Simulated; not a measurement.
# Cu(111) / 1 layer Rh(111) / Cu(111): resistance against film thickness

Wanted: interface resistance and thickness dependence for Cu(111) / 1 layer Rh(111) / Cu(111).

Main program and level: unnamed code; plane-wave DFT, PBE, PAW files; ballistic transport by layer matching (Landauer), zero bias; PAW set soft_1, in the first sound run; inputs show where later runs differ.

Most raw output is cut from this account.

## 1. Starting point

The cell holds 9 atoms: 8 Cu and 1 Rh. Its edges and angles: a = 2.556 Å, b = 2.556 Å, c = 19.127 Å, α = 90.0°, β = 90.0°, γ = 120.0°. It derives from Cu and Rh. Regions: lead, 8 atoms (8 Cu); films, 1 atom (1 Rh). The structure is stacked along c, and the current runs across the ab planes.

## 2. With 1 layer

The film is laid into the lead at the lead's in-plane lattice, and the cell closes on the lead's own image. The mesh across the current, 32×32, is finer than the density's, because channels open and close sharply across the zone. Energies from -1 to 1 eV in steps of 0.036 eV cover the slope of the Fermi function at 300 K, so the program can form a conductance.

File input.yaml:

```yaml
crystal:
  lattice:
    - [2.5561627297, 0.0, 0.0]
    - [-1.2780813649, 2.2137018601, 0.0]
    - [0.0, 0.0, 19.127005172]
  atoms:
    - { symbol: Cu, position: [0.0, 0.0, 0.0545589367] }
    - { symbol: Cu, position: [0.3333333333, 0.6666666667, 0.1636768101] }
    - { symbol: Cu, position: [0.6666666667, 0.3333333333, 0.2727946835] }
    - { symbol: Cu, position: [0.0, 0.0, 0.3819125569] }
    - { symbol: Rh, position: [0.3333333333, 0.6666666667, 0.5] }
    - { symbol: Cu, position: [0.6666666667, 0.3333333333, 0.6180874431] }
    - { symbol: Cu, position: [0.0, 0.0, 0.7272053165] }
    - { symbol: Cu, position: [0.3333333333, 0.6666666667, 0.8363231899] }
    - { symbol: Cu, position: [0.6666666667, 0.3333333333, 0.9454410633] }
kpoints:
  mp_grid: { grid: [17, 17, 2] }
hamiltonian:
  xc: pbe
  pseudopotentials: { kind: paw, paw: { folder: soft_1 } }
scf:
  occupations: { method: fermi_dirac, width: 0.1 }
output:
  transmission: { leads: [[0, 1]], kmesh: [32, 32], e_range: [-1.0, 1.0], de: 0.036 }
  write_potential: true
  write_density: true
  volumetric_format: npy
  elf: true
```

On the command line:

```
> dft run input.yaml --threads 8 --pin off --max-ram 15360MiB --backend cpu --events-out ev --progress --plain --runs-dir out
```

Wall time 89 s (8 threads of Intel Xeon at 2.50GHz (Skylake/Cascade Lake), shared host); peak memory 1.1 GiB; 9.6 min of CPU time.

Numbers from this step:

```yaml
free_energy: -59404.2448 eV
energy_at_zero_smearing: -59404.1783 eV
fermi_energy: 17.07 eV
cell_area: 5.659 Å²
step_of_the_lead_s_potential: 7.4 meV
ballistic_conductance_of_the_lead: 1.08e15 S/m²
estimated_errors_of_the_lead_s_conductance: 0, 2.9, 0.1 % (band edges, k-mesh, distance from neutral)
lead_conductance_per_cell: 0.7896 G₀
conductance_of_the_junction: 8.32e14 S/m²
junction_conductance_per_cell: 0.6078 G₀
estimated_errors_of_the_junction_s_conductance: 0.2, 0, 4.3, 2, 1 % (energy step, band edges, k-mesh, leads' steps, distance from neutral)
area_resistance_that_the_stack_adds_contact_term_taken_off_spin_by_spin: 0.2766 fΩ m²
```

Per spin. Table of transmission, zone mean by energy, zero at the Fermi level:

energy (eV), transmission, zone mean and a bar from the least value:
```
   -1.000      0.451 #
   -0.964      0.447 
   -0.892      0.466 ###
   -0.856      0.476 ####
   -0.784      0.487 ######
   -0.748      0.500 ########
   -0.676      0.488 ######
   -0.640      0.495 #######
   -0.568      0.492 #######
   -0.532      0.491 ######
   -0.460      0.499 ########
   -0.424      0.540 ##############
   -0.352      0.552 ###############
   -0.316      0.558 ################
   -0.244      0.574 ##################
   -0.208      0.584 ####################
   -0.136      0.597 ######################
   -0.100      0.596 ######################
   -0.064      0.602 #######################
   -0.028      0.579 ###################
    0.008      0.608 #######################
    0.080      0.644 #############################
    0.116      0.653 ##############################
    0.188      0.647 #############################
    0.224      0.644 #############################
    0.296      0.633 ###########################
    0.332      0.623 ##########################
    0.404      0.589 #####################
    0.440      0.588 ####################
    0.512      0.600 ######################
    0.548      0.605 #######################
    0.620      0.609 ########################
    0.656      0.609 ########################
    0.728      0.600 ######################
    0.764      0.591 #####################
    0.836      0.566 #################
    0.872      0.564 #################
    0.944      0.561 #################
    0.980      0.561 #################
```

Per spin. The open channels, zone mean, lead by energy, zero at the Fermi level:

energy (eV), open channels, zone mean, lead and a bar from the least value:
```
   -1.000      0.647 
   -0.892      0.671 ####
   -0.820      0.677 ####
   -0.712      0.724 ###########
   -0.640      0.724 ###########
   -0.532      0.735 #############
   -0.424      0.741 ##############
   -0.352      0.765 ##################
   -0.244      0.794 ######################
   -0.136      0.782 ####################
   -0.064      0.794 ######################
    0.008      0.788 #####################
    0.044      0.788 #####################
    0.116      0.812 #########################
    0.224      0.835 ############################
    0.332      0.823 ##########################
    0.404      0.823 ##########################
    0.512      0.817 ##########################
    0.620      0.829 ###########################
    0.692      0.829 ###########################
    0.800      0.847 ##############################
    0.872      0.847 ##############################
    0.980      0.841 #############################
```

Transmission over k1 and k2. At 0.0080 eV from the Fermi level.

Ten even steps from '_' (0.00) to '@' (1.00), each cell a mean:
```
@@@@@@@@==%%%%%%%%%%%%%%%%==@@@@@@@@%%@@____________________**%%
@@@@@@@@@@@@@@@@@@@@@@@@@@@@@@@@@@@@@@@@______________________--
::==@@@@@@@@@@@@@@@@@@@@@@@@@@@@@@@@@@==::______________________
==%%@@@@@@@@@@##%%++======++%%##@@@@@@@@%%**::__________________
==%%@@@@@@@@**@@@@%%%%%%%%@@@@@@@@##@@@@@@@@##==________________
==%%@@@@@@@@++@@@@%%@@@@@@@@@@%%%%@@%%**@@@@@@%%**::____________
==%%@@@@@@@@..@@@@%%**++--::--++**%%@@%%--%%@@@@@@##--__________
::%%@@@@@@@@__@@@@@@--==::....::----**@@@@==++@@@@@@%%++________
##==@@@@@@@@::@@@@@@..::..________..::--@@@@##++@@@@@@@@::##****
@@@@@@@@@@@@**@@@@@@::::______________..::##@@@@%%%%@@@@@@@@@@%%
@@@@@@@@@@@@%%@@@@%%**==..______________::==##%%@@%%@@@@@@@@@@@@
@@@@@@@@@@@@@@##%%@@%%**::..______________::--@@@@@@**@@@@@@@@@@
@@@@@@@@++@@@@@@%%++@@@@##....____________::..@@@@@@==@@@@@@@@++
::________##@@@@@@@@--##@@@@==--::..__..::--::@@@@@@__@@@@@@@@##
==________..**%%@@@@@@++==@@@@**++--::..::==++@@@@@@__@@@@@@@@%%
==____________--##%%@@@@%%++@@@@%%%%%%%%%%@@%%%%@@@@--@@@@@@@@%%
==______________::**%%@@@@@@%%##@@@@@@@@@@@@@@@@@@@@**@@@@@@@@%%
==__________________==##@@@@@@@@@@##%%++------++####@@@@@@@@@@%%
::____________________::++**@@@@@@@@@@@@@@@@@@@@@@@@@@@@@@@@@@++
##________________________%%@@@@@@@@@@@@@@@@@@@@@@@@@@@@@@@@@@%%
@@@@--____________________@@@@@@@@@@@@**%%%%%%%%%%%%%%@@**@@@@@@
@@@@@@**__::::::::::::::__@@@@@@@@@@@@##--++++++++++++++..@@@@@@
```
Columns: k1 (b1) from -0.5 to 0.469; rows upwards: k2 (b2) from -0.5 to 0.469.

Open channels over k1 and k2. At 0.0080 eV from the Fermi level.

Ten even steps from '0' (0.00) to '9' (1.00), each cell a mean:
```
99999999999999999999600000000669
99999999999999999999600000000009
99999999999999999999920000000000
99999999999999999999995000000000
99999999999999999999999810000000
99999999999999999999999994000000
99999999999999999999999999810000
99999999999999999999999999994404
99999999999992222999999999999979
99999999999990000069999999999999
99999999999990000003999999999999
99999999999999300000999999999999
99999999999999960000999999999999
97077999999999999999999999999999
90000499999999999999999999999999
90000018999999999999999999999999
90000000499999999999999999999999
90000000018999999999999999999999
90000000000599999999999999999999
97000000000099999999999999999999
99330000000039999999999999999999
99996666666699999999999999999999
```
Columns: k1 (b1) from -0.5 to 0.469; rows upwards: k2 (b2) from -0.5 to 0.469.

ELF in the ca plane at fractional y = 0.667, with atoms of Cu and Rh within 0.2 Å of it. It is the smooth field of the valence electrons, not physical close to the nuclei.

Values, 5 rows by 16 columns, each cell a mean:
```
0.16 0.19 0.22 0.23 0.16 0.18 0.18 0.16 0.24 0.25 0.21 0.16 0.19 0.16 0.20 0.21
0.17 0.20 0.17 0.19 0.18 0.19 0.18 0.17 0.26 0.36 0.21 0.16 0.20 0.17 0.20 0.17
0.22 0.23 0.27 0.20 0.24 0.22 0.22 0.24 0.41 0.65 0.27 0.22 0.23 0.22 0.23 0.29
0.24 0.24 0.34 0.21 0.26 0.24 0.23 0.25 0.43 0.68 0.29 0.24 0.24 0.24 0.23 0.37
0.18 0.20 0.17 0.18 0.19 0.19 0.19 0.19 0.30 0.46 0.23 0.17 0.21 0.18 0.20 0.16
```
Columns run along c (16.0 Å, from fractional 0.02 to 0.86 of the cell), rows up along a (2.6 Å). Atoms in or near the plane, at fractional coordinates: Cu at (0.16, 0.33), Rh at (0.50, 0.33), Cu at (0.84, 0.33).

Valence density in the ca plane at fractional y = 0.667, with atoms of Cu and Rh within 0.2 Å of it. It is the smooth field of the valence electrons, not physical close to the nuclei.

Values in e/Å³, 5 rows by 16 columns, each cell a mean:
```
 1  0  0  0  1  1  1  1  0  0  0  1  0  1  0  0
 1  0  1  0  1  0  0  0  1  2  0  1  0  1  0  1
 0  0 14  5  0  0  0  0  2  8  1  0  0  0  0 16
 0  0 21  7  0  0  0  0  3  9  1  0  0  0  0 23
 0  0  2  1  0  0  0  0  1  3  0  0  0  0  0  2
```
Columns run along c (16.0 Å, from fractional 0.02 to 0.86 of the cell), rows up along a (2.6 Å). Atoms in or near the plane, at fractional coordinates: Cu at (0.16, 0.33), Rh at (0.50, 0.33), Cu at (0.84, 0.33).

Electrostatic potential energy in the ca plane at fractional y = 0.667, with atoms of Cu and Rh within 0.2 Å of it. With pseudopotentials it is smooth inside the atoms' cores, unlike the true potential.

Values in eV, 5 rows by 16 columns, each cell a mean:
```
 -1  12  16  17   4   7   6   4  17  13  17  -3  14  -2  13  16
  7  14   5  11   9  11  11  11  10  -5  16   5  16   7  15   4
 17  16 -30 -11  17  18  18  18 -10 -44  11  17  19  17  15 -34
 18  16 -35 -15  18  19  18  18 -13 -47  10  18  19  18  15 -40
 11  15  -5   5  13  15  14  13   5 -19  15  11  17  10  15  -7
```
Columns run along c (16.0 Å, from fractional 0.02 to 0.86 of the cell; values clipped at the 3rd and 97th percentile), rows up along a (2.6 Å). Atoms in or near the plane, at fractional coordinates: Cu at (0.16, 0.33), Rh at (0.50, 0.33), Cu at (0.84, 0.33).

The lead's potential steps by 7.4 meV from period to period, small in itself. The program estimates the junction's conductance to 4.3 % from the k-mesh, 1 % from the leads' distance from neutral and 2 % from their steps.

By hand: 1/G − 1/G_lead = 1/0.8323 − 1/1.081 = 0.277 fΩ m² with G in 10¹⁵ S/m².

## 3. With 2 layers, k-mesh 17×17×1, film layers 2

The stack now holds 2 film layers; the k-mesh follows the cell, and the energies span -0.27 to 0.27 eV.

System of this step: Cu(111) / 2 layers Rh(111) / Cu(111). The cell holds 12 atoms: 10 Cu and 2 Rh. Its edges and angles: a = 2.556 Å, b = 2.556 Å, c = 25.731 Å, α = 90.0°, β = 90.0°, γ = 120.0°. It derives from Cu and Rh. Regions: lead, 10 atoms (10 Cu); films, 2 atoms (2 Rh). The structure is stacked along c, and the current runs across the ab planes.

File input.yaml:

```yaml
crystal:
  lattice:
    - [2.5561627297, 0.0, 0.0]
    - [-1.2780813649, 2.2137018601, 0.0]
    - [0.0, 0.0, 25.7314215693]
  atoms:
    - { symbol: Cu, position: [0.0, 0.0, 0.0405554377] }
    - { symbol: Cu, position: [0.3333333333, 0.6666666667, 0.1216663131] }
    - { symbol: Cu, position: [0.6666666667, 0.3333333333, 0.2027771885] }
    - { symbol: Cu, position: [0.0, 0.0, 0.2838880639] }
    - { symbol: Rh, position: [0.3333333333, 0.6666666667, 0.3716663131] }
    - { symbol: Rh, position: [0.6666666667, 0.3333333333, 0.4661119361] }
    - { symbol: Cu, position: [0.0, 0.0, 0.5538901852] }
    - { symbol: Cu, position: [0.3333333333, 0.6666666667, 0.6350010606] }
    - { symbol: Cu, position: [0.6666666667, 0.3333333333, 0.7161119361] }
    - { symbol: Cu, position: [0.0, 0.0, 0.7972228115] }
    - { symbol: Cu, position: [0.3333333333, 0.6666666667, 0.8783336869] }
    - { symbol: Cu, position: [0.6666666667, 0.3333333333, 0.9594445623] }
kpoints:
  mp_grid: { grid: [17, 17, 1] }
hamiltonian:
  xc: pbe
  pseudopotentials: { kind: paw, paw: { folder: soft_1 } }
scf:
  occupations: { method: fermi_dirac, width: 0.1 }
output:
  transmission:
    leads: [[0, 1]]
    kmesh: [32, 32]
    e_range: [-0.27, 0.27]
    de: 0.036
  write_potential: true
  write_density: true
  volumetric_format: npy
```

Wall time 54 s (8 threads); peak memory 1.3 GiB; 5.2 min of CPU time.

This step gave:

| Quantity | Value |
| --- | --- |
| free energy | -79057.2719 eV |
| energy at zero smearing | -79057.1669 eV |
| Fermi energy | 17.47 eV |
| step of the lead's potential | 2.7 meV |
| lead conductance per cell | 0.7897 G₀ |
| conductance of the junction | 9.13e14 S/m² |
| junction conductance per cell | 0.6668 G₀ |
| estimated errors of the junction's conductance | 0, 0, 3.3, 0.7, 0.7 % (energy step, band edges, k-mesh, leads' steps, distance from neutral) |
| area resistance that the stack adds (contact term taken off, spin by spin) | 0.1705 fΩ m² |

Per spin. The transmission, zone mean by energy, zero at the Fermi level:

```
energy (eV)  transmission, zone mean
     -0.270                    0.646
     -0.234                    0.689
     -0.198                    0.689
     -0.162                    0.687
     -0.126                    0.692
     -0.090                    0.686
     -0.054                    0.680
     -0.018                    0.670
      0.018                    0.665
      0.054                    0.657
      0.090                    0.633
      0.126                    0.627
      0.162                    0.618
      0.198                    0.615
      0.234                    0.611
      0.270                    0.616
```

The conductance of the junction is 9.1e14 S/m², 9.7 % over the 8.3e14 S/m² of the last finished run.

## 4. With 3 layers, k-mesh 17×17×1, film layers 3

The stack now holds 3 film layers; the k-mesh follows the cell, and the energies span -0.27 to 0.27 eV.

System of this step: Cu(111) / 3 layers Rh(111) / Cu(111). The cell holds 12 atoms: 9 Cu and 3 Rh. Its edges and angles: a = 2.556 Å, b = 2.556 Å, c = 26.075 Å, α = 90.0°, β = 90.0°, γ = 120.0°. It derives from Cu and Rh. Regions: lead, 9 atoms (9 Cu); films, 3 atoms (3 Rh). The structure is stacked along c, and the current runs across the ab planes.

input.yaml, the sections that differ from step 3:

```yaml
crystal:
  lattice:
    - [2.5561627297, 0.0, 0.0]
    - [-1.2780813649, 2.2137018601, 0.0]
    - [0.0, 0.0, 26.0745435793]
  atoms:
    - { symbol: Cu, position: [0.0, 0.0, 0.0400217577] }
    - { symbol: Cu, position: [0.3333333333, 0.6666666667, 0.120065273] }
    - { symbol: Cu, position: [0.6666666667, 0.3333333333, 0.2001087884] }
    - { symbol: Cu, position: [0.0, 0.0, 0.2801523037] }
    - { symbol: Rh, position: [0.3333333333, 0.6666666667, 0.366775455] }
    - { symbol: Rh, position: [0.6666666667, 0.3333333333, 0.4599782423] }
    - { symbol: Rh, position: [0.0, 0.0, 0.5531810296] }
    - { symbol: Cu, position: [0.3333333333, 0.6666666667, 0.6398041809] }
    - { symbol: Cu, position: [0.6666666667, 0.3333333333, 0.7198476963] }
    - { symbol: Cu, position: [0.0, 0.0, 0.7998912116] }
    - { symbol: Cu, position: [0.3333333333, 0.6666666667, 0.879934727] }
    - { symbol: Cu, position: [0.6666666667, 0.3333333333, 0.9599782423] }
# kpoints, hamiltonian, scf, output: as in step 3
```

Run time: 56 s. Hardware: 8 threads; peak memory 1.3 GiB; 5.3 min of CPU time.

This step gave:

```
free energy                                                                : -78834.7996 eV
energy at zero smearing                                                    : -78834.6776 eV
Fermi energy                                                               : 18.01 eV
step of the lead's potential                                               : 5.2 meV
lead conductance per cell                                                  : 0.7898 G₀
conductance of the junction                                                : 8.55e14 S/m²
junction conductance per cell                                              : 0.6244 G₀
estimated errors of the junction's conductance                             : 0.2, 0, 2.3, 1.4, 0.7 % (energy step, band edges, k-mesh, leads' steps, distance from neutral)
area resistance that the stack adds (contact term taken off, spin by spin) : 0.2449 fΩ m²
```

Per spin. Table of transmission, zone mean by energy, zero at the Fermi level:

```
energy (eV)  transmission, zone mean
     -0.270                    0.571
     -0.234                    0.561
     -0.198                    0.575
     -0.162                    0.568
     -0.126                    0.586
     -0.090                    0.595
     -0.054                    0.617
     -0.018                    0.621
      0.018                    0.623
      0.054                    0.635
      0.090                    0.629
      0.126                    0.621
      0.162                    0.626
      0.198                    0.594
      0.234                    0.582
      0.270                    0.568
```

The conductance of the junction is 8.5e14 S/m², 6.4 % under the 9.1e14 S/m² of the last finished run.

## 5. With 4 layers, k-mesh 17×17×1, film layers 4

The stack now holds 4 film layers; the k-mesh follows the cell, and the energies span -0.27 to 0.27 eV.

System of this step: Cu(111) / 4 layers Rh(111) / Cu(111). The cell holds 12 atoms: 8 Cu and 4 Rh. Its edges and angles: a = 2.556 Å, b = 2.556 Å, c = 26.418 Å, α = 90.0°, β = 90.0°, γ = 120.0°. It derives from Cu and Rh. Regions: lead, 8 atoms (8 Cu); films, 4 atoms (4 Rh). The structure is stacked along c, and the current runs across the ab planes.

input.yaml, the sections that differ from step 4:

```yaml
crystal:
  lattice:
    - [2.5561627297, 0.0, 0.0]
    - [-1.2780813649, 2.2137018601, 0.0]
    - [0.0, 0.0, 26.4176655893]
  atoms:
    - { symbol: Cu, position: [0.0, 0.0, 0.0395019409] }
    - { symbol: Cu, position: [0.3333333333, 0.6666666667, 0.1185058227] }
    - { symbol: Cu, position: [0.6666666667, 0.3333333333, 0.1975097044] }
    - { symbol: Cu, position: [0.0, 0.0, 0.2765135862] }
    - { symbol: Rh, position: [0.3333333333, 0.6666666667, 0.3620116453] }
    - { symbol: Rh, position: [0.6666666667, 0.3333333333, 0.4540038818] }
    - { symbol: Rh, position: [0.0, 0.0, 0.5459961182] }
    - { symbol: Rh, position: [0.3333333333, 0.6666666667, 0.6379883547] }
    - { symbol: Cu, position: [0.6666666667, 0.3333333333, 0.7234864138] }
    - { symbol: Cu, position: [0.0, 0.0, 0.8024902956] }
    - { symbol: Cu, position: [0.3333333333, 0.6666666667, 0.8814941773] }
    - { symbol: Cu, position: [0.6666666667, 0.3333333333, 0.9604980591] }
# kpoints, hamiltonian, scf, output: as in step 4
```

Elapsed: 56 s, on 8 threads; peak memory 1.3 GiB.

Numbers from this step:

```yaml
free_energy: -78612.3101 eV
energy_at_zero_smearing: -78612.1692 eV
fermi_energy: 18.54 eV
step_of_the_lead_s_potential: 5.3 meV
conductance_of_the_junction: 8.39e14 S/m²
junction_conductance_per_cell: 0.6127 G₀
estimated_errors_of_the_junction_s_conductance: 0.1, 0, 3.7, 2.5, 1.4 % (energy step, band edges, k-mesh, leads' steps, distance from neutral)
area_resistance_that_the_stack_adds_contact_term_taken_off_spin_by_spin: 0.2673 fΩ m²
```

Per spin. The transmission, zone mean by energy, zero at the Fermi level:

```
energy (eV)  transmission, zone mean
     -0.270                    0.632
     -0.234                    0.639
     -0.198                    0.634
     -0.162                    0.640
     -0.126                    0.644
     -0.090                    0.634
     -0.054                    0.619
     -0.018                    0.626
      0.018                    0.609
      0.054                    0.569
      0.090                    0.584
      0.126                    0.602
      0.162                    0.655
      0.198                    0.705
      0.234                    0.693
      0.270                    0.662
```

The conductance of the junction is 8.4e14 S/m², 1.9 % under the 8.5e14 S/m² of the last finished run, within the error estimates, leads' steps apart, of 2.3 and 3.7 %.

[end of part 1 of 3]

[Logs are printed without paths, hosts, clocks, repeated set-up lines and the standing remarks that a program may print on its own settings, such as how far it seeks lower states.]

[Hosts, paths, dates, database ids (printed as entryN), source tags and the programs' standing remarks are cut or masked in the printed files.]
